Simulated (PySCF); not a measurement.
Gas-phase reaction: 3 MoO3 + 6 F2 ⇌ 3 MoOF4 + 2 O3

Energies from PySCF (xtb for GFN2), thermal terms from the rigid-rotor harmonic-oscillator model, ideal gas at 1 bar. S°(298 K) at PBE0/def2-TZVP differs from the NASA 1993 table for MoO3 (+7 J/mol/K); whether the harmonic model or the table's entry is off was not settled. † marks an energy on the PBE0/def2-TZVP geometry and frequencies; other levels use their own. All species are closed-shell singlets. Mo: scalar-relativistic def2 core potential, no spin-orbit coupling. The harmonic model lacks anharmonicity and excited electronic states, which grow with temperature; levels with a mode under 35 cm⁻¹ are left out. Strong static correlation: MoO3, O3. Soft modes under 120 cm⁻¹ make the harmonic entropy rough for MoOF4.

ΔH° and ΔS° at 298 K: BLYP/def2-TZVP† -2584 kJ, -581 J/K; GFN2-xTB -3109 kJ, -602 J/K; M06-2X/def2-TZVP† -2625 kJ, -581 J/K; LDA/def2-TZVP† -2919 kJ, -581 J/K; ωB97M-V/def2-TZVP† -2669 kJ, -581 J/K; ωB97X-V/def2-TZVP† -2693 kJ, -581 J/K.

### Question
With the heat capacities included, give log10 K (1 bar) at 800, 1200, 1400, 1800, 2000 K from BLYP/def2-TZVP†, GFN2-xTB, M06-2X/def2-TZVP†, LDA/def2-TZVP†, ωB97M-V/def2-TZVP†, ωB97X-V/def2-TZVP†.

### Answer
| T (K) | BLYP/def2-TZVP† | GFN2-xTB | M06-2X/def2-TZVP† | LDA/def2-TZVP† | ωB97M-V/def2-TZVP† | ωB97X-V/def2-TZVP† |
|---|---|---|---|---|---|---|
| 800 | 138.9 | 171.9 | 141.5 | 160.8 | 144.4 | 146.0 |
| 1200 | 83.1 | 104.6 | 84.9 | 97.7 | 86.8 | 87.9 |
| 1400 | 67.3 | 85.4 | 68.8 | 79.8 | 70.4 | 71.3 |
| 1800 | 46.2 | 60.0 | 47.4 | 56.0 | 48.7 | 49.4 |
| 2000 | 38.9 | 51.1 | 40.0 | 47.7 | 41.1 | 41.8 |
